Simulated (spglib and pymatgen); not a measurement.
**Er(MnGe)6 structure problem**

The cell below is in an arbitrary setting: basis, origin, orientation and order of atoms are not standard.

```yaml
crystal:
  lattice:
    - [2.57347, 4.45738, 8.15593]
    - [5.14694, 0.00000, 0.00000]
    - [2.57347, 4.45738, 0.00000]
  atoms:
    - { symbol: Er, position: [0.83287, 0.21586, 0.45125] }
    - { symbol: Ge, position: [0.17581, 0.21586, 0.10831] }
    - { symbol: Ge, position: [0.83287, 0.88253, 0.11791] }
    - { symbol: Ge, position: [0.33287, 0.54919, 0.28458] }
    - { symbol: Ge, position: [0.33287, 0.88253, 0.61791] }
    - { symbol: Ge, position: [0.83287, 0.54919, 0.78458] }
    - { symbol: Ge, position: [0.48993, 0.21586, 0.79419] }
    - { symbol: Mn, position: [0.08419, 0.71586, 0.19993] }
    - { symbol: Mn, position: [0.58155, 0.71586, 0.20257] }
    - { symbol: Mn, position: [0.58155, 0.71586, 0.70257] }
    - { symbol: Mn, position: [0.08419, 0.21586, 0.69993] }
    - { symbol: Mn, position: [0.58155, 0.21586, 0.20257] }
    - { symbol: Mn, position: [0.08419, 0.71586, 0.69993] }
```

Problem. Find the space group, the conventional cell and the occupied Wyckoff positions.

Solution. Hexagonal, point group 6/mmm, Pearson symbol hP13; the primitive cell holds 13 atoms. Sites, in one of the equivalent choices of origin:

Space group P6/mmm (No. 191); a = 5.147 Å, b = 5.147 Å, c = 8.156 Å, α = 90.00°, β = 90.00°, γ = 120.00°

```
atom  site  symmetry       x       y       z
----  ----  --------  ------  ------  ------
Er      1a     6/mmm  0.0000  0.0000  0.0000
Mn      6i       2mm  0.5000  0.5000  0.2513
Ge      2e       6mm  0.0000  0.0000  0.3429
Ge      2c      -6m2  0.3333  0.6667  0.0000
Ge      2d      -6m2  0.3333  0.6667  0.5000
```

The structure is the DFT-relaxed one (GGA, GGA+U or r2SCAN) of Materials Project entry mp-3453. Analysis: spglib and pymatgen, 0.01 Å.
